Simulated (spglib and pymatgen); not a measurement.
```cif
data_Er6Fe36Ge36
_chemical_formula_sum 'Er6 Fe36 Ge36'
_space_group_name_H-M_alt 'Immm'
_space_group_IT_number 71
_space_group_name_Hall '-I 2 2'
_cell_length_a 5.10482
_cell_length_b 8.11200
_cell_length_c 26.48652
_cell_angle_alpha 90.000
_cell_angle_beta 90.000
_cell_angle_gamma 90.000
loop_
_space_group_symop_operation_xyz
  'x, y, z'
  '-x, -y, -z'
  '-x, -y, z'
  'x, y, -z'
  'x, -y, -z'
  '-x, y, z'
  '-x, y, -z'
  'x, -y, z'
  'x+1/2, y+1/2, z+1/2'
  '-x+1/2, -y+1/2, -z+1/2'
  '-x+1/2, -y+1/2, z+1/2'
  'x+1/2, y+1/2, -z+1/2'
  'x+1/2, -y+1/2, -z+1/2'
  '-x+1/2, y+1/2, z+1/2'
  '-x+1/2, y+1/2, -z+1/2'
  'x+1/2, -y+1/2, z+1/2'
loop_
_atom_site_label
_atom_site_type_symbol
_atom_site_symmetry_multiplicity
_atom_site_Wyckoff_symbol
_atom_site_fract_x
_atom_site_fract_y
_atom_site_fract_z
_atom_site_occupancy
Er1 Er 4 j 0.00000 0.50000 0.16740 1
Er2 Er 2 c 0.00000 0.00000 0.50000 1
Fe1 Fe 4 g 0.00000 0.25140 0.00000 1
Fe2 Fe 8 k 0.25000 0.25000 0.25000 1
Fe3 Fe 8 l 0.00000 0.25180 0.33330 1
Fe4 Fe 16 o 0.25020 0.25140 0.08320 1
Ge1 Ge 4 j 0.00000 0.50000 0.05560 1
Ge2 Ge 4 i 0.00000 0.00000 0.05560 1
Ge3 Ge 4 i 0.00000 0.00000 0.38800 1
Ge4 Ge 4 j 0.50000 0.00000 0.11050 1
Ge5 Ge 4 i 0.00000 0.00000 0.27740 1
Ge6 Ge 4 j 0.50000 0.00000 0.22110 1
Ge7 Ge 4 h 0.50000 0.15450 0.00000 1
Ge8 Ge 8 l 0.00000 0.15360 0.16660 1
```

Task: What layers does a cut along (110) meet, and what is the surface unit cell?

Result: Surface mesh 9.585 Å × 14.084 Å, angle 109.9°, area 126.93 Å². The stacking repeats (up to a lateral shift) every 4.321 Å. Layers (atoms within 0.1 Å grouped), per mesh:

| layer | height (Å) | atoms | gap to next (Å) |
|---|---|---|---|
| 1 | 0.00 | Ge | 0.41 |
| 2 | 0.41 | Fe3 | 0.42 |
| 3 | 0.83 | Ge2 | 0.66 |
| 4 | 1.49 | Fe6 Er Ge6 | 0.66 |
| 5 | 2.16 | Ge2 | 0.42 |
| 6 | 2.58 | Fe3 | 0.41 |
| 7 | 2.99 | Ge | 0.67 |
| 8 | 3.65 | Fe6 Er2 Ge6 | 0.67 |

The structure is the DFT-relaxed one (GGA, GGA+U or r2SCAN) of Materials Project entry mp-1202201. (spglib and pymatgen; tolerance 0.01 Å.)
